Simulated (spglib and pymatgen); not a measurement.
Simulated powder pattern, Co Kα, λ = 1.79026 Å (kinematic, ideal powder, no thermal factors, no anomalous dispersion; the 14 strongest lines at most, above 1 %, up to 2θ = 90°):

| 2θ (°) | I/Imax (%) |
|---|---|
| 26.98 | 1.7 |
| 30.26 | 5.4 |
| 38.56 | 1.5 |
| 47.69 | 100 |
| 49.75 | 1.6 |
| 55.62 | 16 |
| 55.67 | 32 |
| 64.68 | 1.6 |
| 77.87 | 1.0 |
| 82.61 | 22 |
| 82.65 | 11 |

Problem. Pick the candidate that matches the pattern.
A. IrRu3, P6₃/mmc (No. 194), a = b = 5.4246 Å, c = 4.3080 Å, α = β = 90.00°, γ = 120.00°
B. SiRu2, Pnma (No. 62), a = 5.2735 Å, b = 4.0101 Å, c = 7.3978 Å, α = β = γ = 90.00°
C. Ir3Ru, I4/mmm (No. 139), a = b = 3.8341 Å, c = 7.6751 Å, α = β = γ = 90.00°
D. Si3Ru5, Pbam (No. 55), a = 5.2466 Å, b = 9.7820 Å, c = 4.0225 Å, α = β = γ = 90.00°

Solution. C, Ir3Ru, I4/mmm (No. 139), a = b = 3.8341 Å, c = 7.6751 Å, α = β = γ = 90.00°

Other candidates: Si3Ru5, DFT-relaxed, Materials Project mp-1105935; SiRu2, DFT-relaxed, Materials Project mp-10025; IrRu3, DFT-relaxed, Materials Project mp-862620.

Structure: Materials Project mp-974358, relaxed with DFT. (spglib and pymatgen; tolerance 0.01 Å.)
